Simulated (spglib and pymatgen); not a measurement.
This cell was written in a non-standard basis with a shifted origin.

```
YErNi2
1.0
    4.04785     0.00000    -7.12107
   -4.04785     5.43063     0.00000
    0.00000     5.43063     0.00000
Er Ni Y
2 4 2
Cartesian
  2.15645   4.45741  -4.06570
 -1.89140   5.73730  -0.50517
  2.15645   1.64722  -5.10495
 -1.89140   8.54749  -1.54442
  0.13253   5.77146  -5.60941
  0.13253   4.42325  -2.04887
  0.13253   7.16925  -3.07132
  0.13253   8.45609  -6.63185
```

### Question
Determine the space group and list the independent atoms.

### Answer
Orthorhombic, point group mm2, Pearson symbol oP8; the primitive cell holds 8 atoms. Sites, in one of the equivalent choices of origin:

Space group Pmc2₁ (No. 26); a = 4.0478 Å, b = 5.4306 Å, c = 7.1211 Å, α = β = γ = 90.00°

```tsv
atom	site	symmetry	x	y	z
Y	2b	m..	0.5000	0.3815	0.3204
Er	2a	m..	0.0000	0.1178	0.6808
Ni	2a	m..	0.0000	0.3647	0.0348
Ni	2b	m..	0.5000	0.1241	0.9640
```

The structure is the DFT-relaxed one (GGA, GGA+U or r2SCAN) of Materials Project entry mp-1215981. (spglib and pymatgen; tolerance 0.01 Å.)
